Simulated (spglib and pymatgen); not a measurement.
Hg structure problem

Space group P6₃/mmc (No. 194); a = 3.462 Å, b = 3.462 Å, c = 5.488 Å, α = 90.00°, β = 90.00°, γ = 120.00°

| atom | site | symmetry | x | y | z |
|---|---|---|---|---|---|
| Hg | 2c | -6m2 | 0.3333 | 0.6667 | 0.2500 |

Question: Which lines does a powder of this crystal give with Co Kα radiation (λ = 1.79026 Å)?

Answer: Simulated powder pattern, Co Kα, λ = 1.79026 Å (kinematic, ideal powder, no thermal factors, no anomalous dispersion; the 30 strongest lines at most, above 1 %, up to 2θ = 90°):

```csv
2θ (°),d (Å),I/Imax (%),hkl
34.74,2.998,24,(1 0 -1 0)
38.08,2.744,25,(0002)
39.78,2.631,100,(1 0 -1 1)
52.49,2.024,16,(1 0 -1 2)
62.28,1.731,19,(1 1 -2 0)
69.95,1.561,21,(1 0 -1 3)
73.33,1.499,3.0,(2 0 -2 0)
75.39,1.464,23,(1 1 -2 2)
76.49,1.446,16,(2 0 -2 1)
81.46,1.372,3.1,(0004)
85.76,1.315,4.3,(2 0 -2 2)
```

Coordinates from mp-1184554 of the Materials Project (computed, not measured). By spglib and pymatgen, symprec 0.01 Å.
